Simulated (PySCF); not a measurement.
Gas-phase reaction: 2 PH₂ = 2 PH + H₂

Method: PySCF energies plus ideal-gas RRHO corrections (1 bar). † marks an energy on the PBE0/def2-TZVP geometry and frequencies; other levels use their own. 6-31G* has spherical d functions here. Open shells (unrestricted): PH₂ (multiplicity 2), PH (multiplicity 3); the rest are closed-shell singlets. B3LYP is the form with VWN-RPA correlation. PH₂: computed as isolated molecules; such fragments, hydroxides, amides, oligomers or adducts are transient or little studied in the gas. The harmonic model lacks anharmonicity and excited electronic states, which grow with temperature; levels with a mode under 35 cm⁻¹ are left out.

```csv
level,"ΔE electronic, kJ","ΔH°(298 K), kJ","ΔS°(298 K), J/K","ΔG°(600 K), kJ"
B3LYP/6-31G*,207,197,97,137
M06-2X/def2-TZVP†,219,209,97,148
PBE0/def2-SVP†,224,214,97,154
PBE0/def2-TZVP,224,214,97,154
r2SCAN/def2-TZVP†,222,212,97,151
ωB97X-V/def2-TZVP†,238,228,97,168
```
ΔH° is lowest at B3LYP/6-31G* and highest at ωB97X-V/def2-TZVP†. No reference value is set beside these.
